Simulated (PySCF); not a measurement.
C₂H₄F₂Si, SMILES F[SiH2]/C=C\F.

The structure is a stationary point at TPSSh-D3(BJ)/def2-SVP. The structure was generated by enumeration; whether it is a known compound was not checked. One conformer was computed; it need not be the lowest.

Two levels are set side by side: PBE/def2-TZVP (PySCF) and ωB97X/def2-TZVP (PySCF). Same geometry, gas phase. Differences are taken from unrounded values.

```json
[
 {"quantity": "orbital gap (eV)", "ωB97X": "11.87", "PBE": "5.09", "PBE minus ωB97X": "-6.77"},
 {"quantity": "highest occupied level (eV)", "ωB97X": "-10.40", "PBE": "-6.80", "PBE minus ωB97X": "3.60"},
 {"quantity": "lowest empty level (eV)", "ωB97X": "1.47", "PBE": "-1.71", "PBE minus ωB97X": "-3.17"},
 {"quantity": "dipole moment (D)", "ωB97X": "1.87", "PBE": "1.78", "PBE minus ωB97X": "-0.09"},
 {"quantity": "mean polarisability (bohr³)", "ωB97X": "47.9", "PBE": "50.0", "PBE minus ωB97X": "2.1"}
]
```

Without exact exchange PBE keeps part of each electron's self-repulsion, which lifts occupied levels and narrows the gap. Loosely held outer electrons make PBE densities more polarisable. Differences between two approximate levels are no errors against the true value.

Rough cost on one machine, each run with all the roots and properties that it gave: ωB97X against PBE within a factor of 2.
